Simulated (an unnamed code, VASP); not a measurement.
# Cross-check of Li15Sn8OF47 (V_Li-O_F) between VASP and the unnamed code

Aim: how closely do two programs agree when they are given the same cell, functional and k mesh? Of the first pair: The structure shown is the start of the unnamed-code relaxation below; VASP solves that cell, so the two are compared at the walk's first step.

Method: plane waves, with VASP 6.6.1 beside it; HSE06, in the unnamed code.

### 1. Set-up

The cell holds 71 atoms: 15 Li, 8 Sn, 47 F and 1 O. Cell: a = 9.926 Å, b = 9.926 Å, c = 9.129 Å, α = 90.0°, β = 90.0°, γ = 120.0°. It derives from Li2SnF6 (Li2SnF6 (P-31m)). Nearest the centre at fractional (0.583, 0.335, 0.688): O71 at 1.02 Å, Li3 at 2.17 Å, F68 at 2.21 Å, F58 at 2.34 Å, F67 at 2.36 Å, F54 at 2.39 Å, Sn23 at 2.76 Å, Li14 at 2.87 Å. The cell carries charge −1.

As a file:

```
Li Sn F O
1.0
     9.92600    0.00000    0.00000
    -4.96300    8.59617    0.00000
     0.00000    0.00000    9.12941
Li Sn F O
15 8 47 1
Direct
  0.33261 0.16676 0.24968
  0.16648 0.33297 0.25083
  0.34756 0.17155 0.75556
  0.16698 0.33330 0.74737
  0.33317 0.66617 0.25131
  0.16664 0.83328 0.25052
  0.33313 0.66643 0.74901
  0.16514 0.83256 0.75022
  0.83259 0.16676 0.25055
  0.66701 0.33564 0.25057
  0.82398 0.17674 0.75127
  0.83339 0.66689 0.24907
  0.66586 0.83224 0.25042
  0.82356 0.64753 0.74926
  0.66751 0.83379 0.74977
  0.99896 0.99972 0.99830
  0.99947 0.99967 0.50163
  0.00053 0.49915 0.00022
  0.00027 0.50127 0.49961
  0.49858 0.99876 0.00148
  0.50088 0.00008 0.50117
  0.49915 0.50038 0.99935
  0.50023 0.49870 0.50047
  0.16193 0.16196 0.12621
  0.33478 0.33650 0.36983
  0.33534 0.99665 0.13179
  0.16208 0.99998 0.37344
  0.00303 0.33825 0.13024
  0.99906 0.16211 0.37358
  0.16298 0.16295 0.62635
  0.33415 0.33710 0.87401
  0.33589 0.99787 0.62685
  0.16247 0.99921 0.87364
  0.00149 0.33836 0.62569
  0.99963 0.16292 0.87288
  0.16379 0.66291 0.12670
  0.33747 0.83701 0.37423
  0.33646 0.50044 0.12691
  0.16364 0.50076 0.37327
  0.99956 0.83753 0.12635
  0.00362 0.66501 0.36946
  0.16549 0.66490 0.62559
  0.33491 0.83386 0.87530
  0.33531 0.50346 0.62510
  0.16554 0.50114 0.87408
  0.00019 0.83677 0.62667
  0.00057 0.66294 0.87419
  0.66108 0.16070 0.13080
  0.83853 0.33800 0.37089
  0.83691 0.00016 0.12659
  0.66046 0.99661 0.36996
  0.49828 0.33729 0.12740
  0.49769 0.16388 0.37579
  0.66742 0.15649 0.62047
  0.84179 0.33428 0.88069
  0.83665 0.99971 0.62701
  0.66178 0.99796 0.87558
  0.49141 0.15664 0.88179
  0.66223 0.66524 0.12592
  0.83752 0.83773 0.37283
  0.83820 0.50160 0.12722
  0.66388 0.50500 0.36566
  0.49855 0.83502 0.12751
  0.49913 0.66157 0.37359
  0.66372 0.66598 0.62603
  0.83619 0.83581 0.87339
  0.84272 0.50867 0.61973
  0.65776 0.50207 0.87195
  0.49859 0.83434 0.62649
  0.49772 0.66436 0.87421
  0.49889 0.32935 0.61990
```

### 2. The unnamed code: relaxation, HSE06

The unnamed code runs on its default PAW (the set named soft_2) files.

The two programs are compared at the cell with which this relaxation starts, whose forces are those of its first step.

input.yaml reads:

```yaml
crystal:
  checkpoint: "../qm1_M1.relax.run"
  host: checkpoint
total_charge: -1
basis:
  ecutwfc: 420
  xc_grid: 2
hamiltonian:
  xc: hse06
kpoints:
  mp_grid: { grid: [1, 1, 1] }
magnetization:
  spin_polarized: true
  initial_magnetization: 1
  spin_locking: { lock_magnetization: hard }
scf:
  occupations: { method: fixed }
  max_iter: 60
output:
  forces: true
  charged_corrections:
    epsilon: 2.29
    static_epsilon: [6.7, 6.7, 8.44]
    defect_position: [0.583333, 0.335154, 0.688326]
relax:
  f_tol: 0.03
  max_steps: 40
  escape_saddle: false
checkpoint:
  read: "../qm1_M1.relax.run"
  write: "../qm1_M1.hrelax.run"
  compress: false
  write_wavefunctions: true
  write_every: 100000
```

Launch:

```
$ dft run input.yaml --threads 5 --pin off --max-ram 56524MiB --backend cuda --events-out ev --progress --plain --runs-dir out
```

Numbers of over 12 decimals in the logs are rounded to 6 here.

The program printed:

```text
Warning: checkpoint.read: hamiltonian.xc differs: saved pbesol, current hse06; the SCF iterates under this deck's functional from the saved state
crystal.checkpoint: the structure is that of <dir>, a `relax` run, at its step 10: its result, under pbesol at a charge of -1 e; 71 atoms read, 0 with a starting moment; this deck's functional is hse06; crystal.structure_sha256 for this input is
exact exchange: scf.exx.singularity resolves to wigner_seitz, which cuts the screened interaction at the faces of the exchange supercell's Wigner-Seitz cell, so that each pair interacts once, at the shortest of its separations (the periodic images that this leaves out come, for a point-like exchange hole, to about 0.014 eV on a filled level). The cut falls within the interaction's reach, and what an exchange supercel [...]
Engine: dft, x86_64-unknown-linux-gnu
Pseudopotentials: kind: paw
Pseudopotential: Li, paw, valence charge 3, recommended cutoff 420 eV (normal), Li.paw
Pseudopotential: Sn, paw, valence charge 14, recommended cutoff 420 eV (normal), Sn.paw
Pseudopotential: F, paw, valence charge 7, recommended cutoff 420 eV (normal), F.paw
Pseudopotential: O, paw, valence charge 6, recommended cutoff 420 eV (normal), O.paw
Functional definition: HSE06
  parameter a = 0.25
  parameter omega = 0.11/bohr
  exchange = pbe_x - a*pbe_x_sr(omega) + a*exact_x_sr(omega)
  correlation = pbe_c
davidson cushion auto → on  (no smearing: the cushion is to keep the highest requested band from converging to the state above it; pin scf.eigensolver.cushion to override)
device memory: the entry about to start is reckoned to put 4.8 GiB on a device that reports 70.7 GiB free
GPU FFT provider: cuFFT
GPU libraries: cuBLAS 13.8.2, cuFFT 12.4.0, cuSOLVER 12.3.4
Crystal: 71 atoms, lattice volume = 778.972 Å³
Basis set: ecut = 420 eV, 15259 PW (Γ), exchange–correlation on 144×144×128 points (8 copies of the dense FFT grid, shifted against one another)
Bands: 318, of which v1, the nominal top of the filled ones, is band 247 counted from 1 (246 counted from 0)
Symmetry: 1 space group operations
Space group: P1 (ITA 1), of the structure as read, at distance tolerance 9.2e-5 Å
Magnetic group: BNS 1.1 (UNI 1), of the structure as read, at distance tolerance 9.2e-5 Å
k-points: 1
Non-local potential: Li, projectors of the file, l = 0: 3, l = 1: 2, l = 2: 1
Non-local potential: Sn, projectors of the file, l = 0: 2, l = 1: 2, l = 2: 2, l = 3: 2
Non-local potential: F, projectors of the file, l = 0: 2, l = 1: 2, l = 2: 1
Non-local potential: O, projectors of the file, l = 0: 2, l = 1: 2, l = 2: 1
PAW form: soft (Blöchl's): semilocal exchange-correlation on the pseudo side does not see the compensation charge
PAW frozen core: Sn, regenerated for the run's functional, and the local potential with it (the file was generated under x = pbe(κ = 0.804, μ = 0.219515), c = pbe(β = 0.066725))
PAW frozen core: F, regenerated for the run's functional, and the local potential with it (the file was generated under x = pbe(κ = 0.804, μ = 0.219515), c = pbe(β = 0.066725))
PAW frozen core: O, regenerated for the run's functional, and the local potential with it (the file was generated under x = pbe(κ = 0.804, μ = 0.219515), c = pbe(β = 0.066725))
PAW one-centre angular grid: Li, 110 points (default); XC on 96 Gauss nodes
PAW one-centre angular grid: Sn, 590 points (default); XC on 64 Gauss nodes
PAW one-centre angular grid: F, 110 points (default); XC on 64 Gauss nodes
PAW one-centre angular grid: O, 110 points (default); XC on 96 Gauss nodes
Initial density: read from a saved state, or passed on in memory by an earlier SCF of this step, an earlier step, the calling program or the single point that the run made first
Starting moments: Σ|m| = 1 μB on 71 of 71 sites; this step starts from the density that it was given
Initial wavefunctions: pseudopotential atomic-orbital guess
GPU buffer pool allocated for 331776 grid points (all kernels)
[...]
guard bands above this table: 29 of the run's 318 bands. The solve was not asked for them (output.publish_guard_bands: true or output.eigenvalues: true publishes all)
--- Relaxed structure (5 steps of the walk, 4 accepted, 0 SCFs on fresh bases) ---
  F+E_penalty+E_count = -89902.29229981 eV   max|allowed force component| = 2.075e-2 eV/Å
  atoms:
    - { symbol: Li, position: [0.332936, 0.166502, 0.249377] }
    - { symbol: Li, position: [0.166531, 0.333126, 0.250728] }
    - { symbol: Sn, position: [-0.000929333, -0.000181284, -0.00150191] }
    - { symbol: F, position: [0.160992, 0.160724, 0.125992] }
    - { symbol: F, position: [0.336124, 0.338241, 0.370094] }
    - { symbol: F, position: [0.335946, -0.0040162, 0.130918] }
    - { symbol: F, position: [0.161093, 0.000283134, 0.373788] }
    - { symbol: F, position: [0.00326635, 0.339580, 0.130012] }
    - { symbol: F, position: [-0.000948963, 0.160976, 0.373954] }
    - { symbol: Li, position: [0.348038, 0.171419, 0.757340] }
    - { symbol: Li, position: [0.166916, 0.333150, 0.747712] }
    - { symbol: Sn, position: [-0.000483082, -0.000298972, 0.501510] }
    - { symbol: F, position: [0.161267, 0.162108, 0.625813] }
    - { symbol: F, position: [0.336056, 0.339008, 0.874950] }
    - { symbol: F, position: [0.337296, -0.00273205, 0.626271] }
    - { symbol: F, position: [0.161075, -0.00120112, 0.874183] }
    - { symbol: F, position: [0.00133409, 0.339886, 0.625405] }
    - { symbol: F, position: [0.000425734, 0.162015, 0.873536] }
    - { symbol: Li, position: [0.332955, 0.666330, 0.250993] }
    - { symbol: Li, position: [0.166639, 0.833205, 0.250477] }
    - { symbol: Sn, position: [0.000504025, 0.499021, 0.000234042] }
    - { symbol: F, position: [0.162458, 0.661587, 0.126304] }
    - { symbol: F, position: [0.338431, 0.837523, 0.374394] }
    - { symbol: F, position: [0.337799, 0.500760, 0.126738] }
    - { symbol: F, position: [0.162330, 0.500846, 0.373712] }
    - { symbol: F, position: [-0.000734466, 0.838567, 0.126038] }
    - { symbol: F, position: [0.00375472, 0.663981, 0.369818] }
    - { symbol: Li, position: [0.333290, 0.666554, 0.748982] }
    - { symbol: Li, position: [0.165238, 0.832543, 0.749974] }
    - { symbol: Sn, position: [0.00016701, 0.501397, 0.499638] }
    - { symbol: F, position: [0.164215, 0.663538, 0.625262] }
    - { symbol: F, position: [0.336173, 0.834995, 0.875537] }
    - { symbol: F, position: [0.336629, 0.503673, 0.624417] }
    - { symbol: F, position: [0.164461, 0.501324, 0.874543] }
    - { symbol: F, position: [0.000912548, 0.838481, 0.626140] }
    - { symbol: F, position: [0.000680002, 0.661473, 0.874518] }
    - { symbol: Li, position: [0.832564, 0.166830, 0.250519] }
    - { symbol: Li, position: [0.666808, 0.335140, 0.250369] }
    - { symbol: Sn, position: [0.498476, -0.0013219, 0.00135261] }
[...]
- { symbol: Li, position: [0.822972, 0.177189, 0.751002] }
    - { symbol: Sn, position: [0.500812, -0.000322847, 0.500619] }
[...]
- { symbol: O, position: [0.494970, 0.328283, 0.617905] }
[...]
- { symbol: Li, position: [0.833176, 0.666748, 0.249205] }
    - { symbol: Li, position: [0.666050, 0.832749, 0.250367] }
    - { symbol: Sn, position: [0.499649, 0.501062, -0.000119528] }
[...]
- { symbol: F, position: [0.498495, 0.836301, 0.127099] }
    - { symbol: F, position: [0.499111, 0.661159, 0.373712] }
    - { symbol: Li, position: [0.823407, 0.646656, 0.750075] }
    - { symbol: Li, position: [0.667678, 0.833841, 0.749715] }
    - { symbol: Sn, position: [0.500025, 0.499461, 0.499815] }
    - { symbol: F, position: [0.661890, 0.663631, 0.625906] }
    - { symbol: F, position: [0.837296, 0.837740, 0.873962] }
    - { symbol: F, position: [0.844282, 0.510234, 0.619150] }
    - { symbol: F, position: [0.659504, 0.505617, 0.874974] }
    - { symbol: F, position: [0.498532, 0.835213, 0.625774] }
    - { symbol: F, position: [0.497697, 0.663332, 0.874712] }
```

Elapsed: 49 s, on 1 × NVIDIA H100 80GB HBM3 with 5 threads of AMD EPYC 7R13 (Zen 3), shared host; peak memory 1.9 GiB.

### 3. VASP: single point, HSE06, start cell, pair 1

The same cell, functional and mesh now go to VASP, with its own data sets.

Lines of VASP's logs that name or quote its potential files are left out.

The run reads the wave functions of an earlier VASP run, which isn't shown here.

INCAR reads:

```
SYSTEM = Li15Sn8OF47
PREC = Accurate
ENCUT = 650
EDIFF = 1E-06
NELM = 100
ISMEAR = 0
SIGMA = 0.01
LREAL = Auto
ALGO = Normal
LHFCALC = .TRUE.
AEXX = 0.25
GGA = PE
HFSCREEN = 0.208
LASPH = .TRUE.
NELECT = 493
NBANDS = 296
ISPIN = 2
MAGMOM = -0 0 -0 -0 0 -0 -0 0 -0 -0 -0 -0 0 -0 -0 -0 -0 -0 0 0 -0 -0 -0 0 0.01 0 0 -0 0 0 0 0 -0 0 0 -0 0 0 -0 0 0 0 0 -0 -0 0 0 0 -0 -0 0 0 0.01 -0 0 0 0 0 0 -0 0 -0 -0 0 0 0 0 0.01 0 -0 0.82
PRECFOCK = Fast
LORBIT = 11
LWAVE = .FALSE.
LCHARG = .FALSE.
ISIF = 2
NUPDOWN = 1
```

POSCAR reads:

```
Li15Sn8OF47
1.0
    9.9260037726      0.0000000584      0.0000000000
   -4.9630019369      8.5961713960      0.0000000000
    0.0000000000      0.0000000000      9.1294055970
Li Sn F O
15 8 47 1
Direct
    0.3326068832      0.1667573754      0.2496841635
    0.1664756519      0.3329704421      0.2508265161
    0.3475565614      0.1715505557      0.7555603623
    0.1669775081      0.3332959359      0.7473705629
    0.3331747302      0.6661713357      0.2513130757
    0.1666434552      0.8332772417      0.2505166383
    0.3331326670      0.6664277289      0.7490145911
    0.1651409418      0.8325569211      0.7502243084
    0.8325917625      0.1667593496      0.2505542092
    0.6670095413      0.3356366257      0.2505696538
    0.8239764438      0.1767422823      0.7512686261
    0.8333923007      0.6668857201      0.2490748139
    0.6658634066      0.8322359608      0.2504206846
    0.8235611681      0.6475271020      0.7492610474
    0.6675067147      0.8337917697      0.7497654614
    0.9989597133      0.9997159201      0.9982984653
    0.9994669531      0.9996683407      0.5016307964
    0.0005323755      0.4991483769      0.0002246587
    0.0002738514      0.5012650169      0.4996050347
    0.4985848571      0.9987632833      0.0014830100
    0.5008770750      0.0000793342      0.5011712922
    0.4991521250      0.5003824113      0.9993537367
    0.5002320460      0.4987044550      0.5004721229
    0.1619347197      0.1619589613      0.1262134744
    0.3347849564      0.3364968946      0.3698302112
    0.3353409275      0.9966526936      0.1317937939
    0.1620823847      0.9999847596      0.3734444662
    0.0030286092      0.3382470947      0.1302418857
    0.9990645953      0.1621124028      0.3735776622
    0.1629755944      0.1629526595      0.6263460353
    0.3341545405      0.3371014661      0.8740099139
    0.3358911299      0.9978683511      0.6268486967
    0.1624730853      0.9992148819      0.8736395722
    0.0014927888      0.3383567947      0.6256893660
    0.9996329115      0.1629171797      0.8728801580
    0.1637949622      0.6629059296      0.1266977338
    0.3374654777      0.8370078549      0.3742261162
    0.3364601619      0.5004432534      0.1269122056
    0.1636387348      0.5007603725      0.3732665795
    0.9995551279      0.8375328583      0.1263537903
    0.0036194677      0.6650136132      0.3694561452
    0.1654869949      0.6648980956      0.6255923170
    0.3349127352      0.8338570336      0.8752984973
    0.3353060842      0.5034611086      0.6250988566
    0.1655361394      0.5011350742      0.8740764024
    0.0001874568      0.8367680993      0.6266690574
    0.0005737137      0.6629364094      0.8741902104
    0.6610791124      0.1606988621      0.1308045729
    0.8385273028      0.3380015145      0.3708901926
    0.8369053866      0.0001609962      0.1265877595
    0.6604563765      0.9966086020      0.3699588066
    0.4982849032      0.3372873617      0.1274045706
    0.4976886620      0.1638823734      0.3757875541
    0.6674227490      0.1564884992      0.6204700777
    0.8417877244      0.3342821843      0.8806933721
    0.8366482596      0.9997071895      0.6270140963
    0.6617820443      0.9979615299      0.8755752951
    0.4914109358      0.1566442675      0.8817938818
    0.6622337221      0.6652385926      0.1259178364
    0.8375185725      0.8377303824      0.3728302970
    0.8382019858      0.5016016727      0.1272230692
    0.6638837373      0.5049996983      0.3656644416
    0.4985518100      0.8350204574      0.1275050153
    0.4991267182      0.6615701001      0.3735900398
    0.6637212975      0.6659788059      0.6260258611
    0.8361936105      0.8358134826      0.8733915823
    0.8427233918      0.5086694703      0.6197324612
    0.6577645462      0.5020675790      0.8719478958
    0.4985949765      0.8343421322      0.6264924851
    0.4977229622      0.6643573875      0.8742076267
    0.4988865022      0.3293517358      0.6198961082
```

KPOINTS reads:

```
Automatic mesh
0
Gamma
1 1 1
0 0 0
```

The projector-augmented-wave data sets are Li_sv, Sn_d, F and O (PBE family, release 64).

Launch:

```
$ export OMP_NUM_THREADS=3
$ mpirun -np 1 vasp_gam
```

The program printed:

```text
[banner, memory and clock lines left out]
running    1 mpi-ranks, on    1 nodes
[...]
Offloading initialized ...    1 GPUs detected
[...]
LDA part: xc-table for (Slater+PW92), standard interpolation
 found WAVECAR, reading the header
 POSCAR, INCAR and KPOINTS ok, starting setup
[...]
reading WAVECAR
 the WAVECAR file was read successfully
 initial charge from wavefunction
 entering main loop
       N       E                     dE             d eps       ncg     rms          rms(c)
DAV:   1    -0.421775986082E+03   -0.42178E+03   -0.86961E+00  1464   0.116E+01    0.327E+00
DAV:   2    -0.421852521999E+03   -0.76536E-01   -0.11349E+00  1696   0.381E+00    0.276E+00
DAV:   3    -0.421816127831E+03    0.36394E-01   -0.16460E-01  1760   0.146E+00    0.186E+00
DAV:   4    -0.421814530924E+03    0.15969E-02   -0.32600E-02  1592   0.418E-01    0.108E+00
[...]
DAV:  25    -0.421810981980E+03   -0.11978E-05   -0.11090E-05   760   0.231E-03    0.101E-02
DAV:  26    -0.421810983000E+03   -0.10200E-05   -0.94656E-06   736   0.216E-03    0.934E-03
DAV:  27    -0.421810983871E+03   -0.87044E-06   -0.80851E-06   736   0.200E-03
   1 F= -.42181098E+03 E0= -.42181098E+03  d E =-.295001E-43  mag=     1.0000
```

OUTCAR, selected parts (step 3):

```text
  FREE ENERGIE OF THE ION-ELECTRON SYSTEM (eV)
  ---------------------------------------------------
  free  energy   TOTEN  =      -421.8109838705 eV

  energy  without entropy=     -421.8109838705  energy(sigma->0) =     -421.81098387

 magnetization (x)
# of ion       s       p       d       tot
------------------------------------------
    1       -0.000  -0.000   0.000  -0.000
    2        0.000   0.000   0.000   0.000
    3       -0.000  -0.001   0.000  -0.001
    4       -0.000  -0.000   0.000  -0.000
    5        0.000   0.000   0.000   0.000
    6       -0.000  -0.000   0.000  -0.000
    7       -0.000  -0.000   0.000  -0.000
    8       -0.000   0.000   0.000   0.000
    9       -0.000  -0.000   0.000  -0.000
   10       -0.000  -0.000   0.000  -0.000
   11       -0.000  -0.000   0.000  -0.000
   12       -0.000  -0.000   0.000  -0.000
   13        0.000   0.000   0.000   0.000
[...]
--------------------------------------------------
tot          0.001   0.774   0.003   0.777

[... 1 further part left out ...]
```

The run ends at a pressure of 1.10 GPa, with forces up to 0.22 eV/Å.

### 4. Comparison

Known differences besides the potentials themselves: exact exchange at q = 0 is treated differently, which shows on coarse meshes; VASP keeps PBE cores, the unnamed code makes them for the functional; fixed occupations in the unnamed code, narrow Gaussian smearing in VASP; the cutoff is 420 eV in the unnamed code and 650 eV in VASP (PREC = Accurate, projectors in real space); VASP takes a coarser grid for exact exchange (PRECFOCK = Fast). Total energies have different zeros and are not compared.

Forces on 7 of the 71 atoms, those with the largest forces and the largest differences (eV/Å; atoms numbered as in POSCAR):

| atom | unnamed code x, y, z | VASP x, y, z |
| --- | --- | --- |
| F54 | -0.100, -0.242, -0.149 | -0.028, -0.146, -0.062 |
| F55 | 0.161, 0.208, 0.153 | 0.112, 0.100, 0.069 |
| F56 | 0.248, -0.014, -0.153 | 0.142, -0.013, -0.080 |
| F58 | 0.103, -0.245, 0.159 | 0.031, -0.145, 0.074 |
| F65 | -0.125, -0.224, -0.155 | -0.081, -0.138, -0.091 |
| F67 | 0.256, 0.031, -0.161 | 0.136, 0.045, -0.075 |
| F68 | -0.267, 0.070, 0.216 | -0.155, 0.076, 0.134 |

The forces differ by 57 meV/Å r.m.s., which is 77.4 % of the r.m.s. force of 0.074 eV/Å (both taken over all components). Moments aren't recorded for both runs of this pair, so they may hold unlike magnetic states. The cell carries a charge of -1 e against a uniform background, so its pressure also hangs on how the neutralising background is counted, and in a defect's cell a gap may be the spacing between its levels.

### 5. The unnamed code: relaxation, HSE06

This run makes the geometry at which the two programs are then compared.

The structure compared here is the end of the unnamed-code relaxation.

This is the run of step 2 again, met here at its other cell.

(Continued in part 2 of 2.)

[Lines on the potential files, build, host, timing and source positions are cut from VASP's logs without a mark.]

[Logs are printed without paths, hosts, clocks, repeated set-up lines and the standing remarks that a program may print on its own settings, such as how far it seeks lower states.]

[Hosts, paths, dates, database ids (printed as entryN), source tags and the programs' standing remarks are cut or masked in the printed files.]

[VASP runs that did not converge can be left out without a line of their own.]
